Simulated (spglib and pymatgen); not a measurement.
An unreduced description of a crystal follows.

```xyz
18
Lattice="-4.2252 -7.3183 0.0000 -4.2252 7.3183 6.4667 -8.4505 0.0000 0.0000" Properties=species:S:1:pos:R:3 pbc="T T T"
C    -11.7296    -0.9463     4.6317
C     -3.2792    -0.9463     1.3984
Si   -13.4577     2.0468     6.2484
Si    -9.2324     3.3790     6.2484
Si   -10.0016     2.0468     3.0150
Si    -5.7764     3.3790     3.0150
Si    -6.7353    -0.9463     3.0150
Si   -12.4988     6.3720     6.2484
Y     -7.5045     1.4932     4.6317
Y     -9.3933     6.3720     6.2484
Y     -6.5600     4.7363     6.2484
Y     -9.8408    -0.9463     3.0150
Y    -11.7297     3.9326     4.6317
Y    -10.7852     0.6895     6.2484
Y    -12.6741    -2.5820     3.0150
Y     -7.5045     1.4932     1.3984
Y     -7.5045    -3.3857     1.3984
Y     -4.2236     0.6895     3.0150
```

**Question.** Reduce this cell to its standard setting and name the space group.

**Answer.** Hexagonal, point group 6/mmm, Pearson symbol hP18; the primitive cell holds 18 atoms. Sites, in one of the equivalent choices of origin:

Space group P6₃/mcm (No. 193); a = 8.450 Å, b = 8.450 Å, c = 6.467 Å, α = 90.00°, β = 90.00°, γ = 120.00°

```
atom  site  symmetry       x       y       z
----  ----  --------  ------  ------  ------
Y       4d       3.2  0.3333  0.6667  0.0000
Y       6g       m2m  0.2235  0.2235  0.2500
Si      6g       m2m  0.5910  0.5910  0.2500
C       2b      -3.m  0.0000  0.0000  0.0000
```

The structure is the DFT-relaxed one (GGA, GGA+U or r2SCAN) of Materials Project entry mp-1188646. Worked out with spglib and pymatgen to 0.01 Å.
